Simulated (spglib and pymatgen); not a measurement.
Data:

```
CELL_PARAMETERS angstrom
      8.65838     0.00000     0.00000
     -4.32919     7.49838     0.00000
      0.00000     0.00000     6.60051
ATOMIC_POSITIONS crystal
  Sm 0.66667 0.33333 0.00000
  Sm 0.33333 0.66667 0.00000
  Sm 0.33333 0.66667 0.50000
  Sm 0.66667 0.33333 0.50000
  Sm 0.77544 0.77544 0.75000
  Sm 0.22456 0.22456 0.25000
  Sm 0.00000 0.77544 0.25000
  Sm 0.00000 0.22456 0.75000
  Sm 0.22456 0.00000 0.75000
  Sm 0.77544 0.00000 0.25000
  Si 0.40763 0.40763 0.75000
  Si 0.59237 0.59237 0.25000
  Si 0.00000 0.40763 0.25000
  Si 0.00000 0.59237 0.75000
  Si 0.59237 0.00000 0.75000
  Si 0.40763 0.00000 0.25000
  C  0.00000 0.00000 0.00000
  C  0.00000 0.00000 0.50000
```

Question: Determine the space group and list the independent atoms.

Answer: Hexagonal, point group 6/mmm, Pearson symbol hP18; the primitive cell holds 18 atoms. Sites, in one of the equivalent choices of origin:

Space group P6₃/mcm (No. 193); a = 8.658 Å, b = 8.658 Å, c = 6.601 Å, α = 90.00°, β = 90.00°, γ = 120.00°

```json
[
 {"atom": "Sm", "site": "4d", "symmetry": "3.2", "x": "0.3333", "y": "0.6667", "z": "0.0000"},
 {"atom": "Sm", "site": "6g", "symmetry": "m2m", "x": "0.2246", "y": "0.2246", "z": "0.2500"},
 {"atom": "Si", "site": "6g", "symmetry": "m2m", "x": "0.5924", "y": "0.5924", "z": "0.2500"},
 {"atom": "C", "site": "2b", "symmetry": "-3.m", "x": "0.0000", "y": "0.0000", "z": "0.0000"}
]
```

Coordinates from mp-1189584 of the Materials Project (computed, not measured). (spglib and pymatgen; tolerance 0.01 Å.)
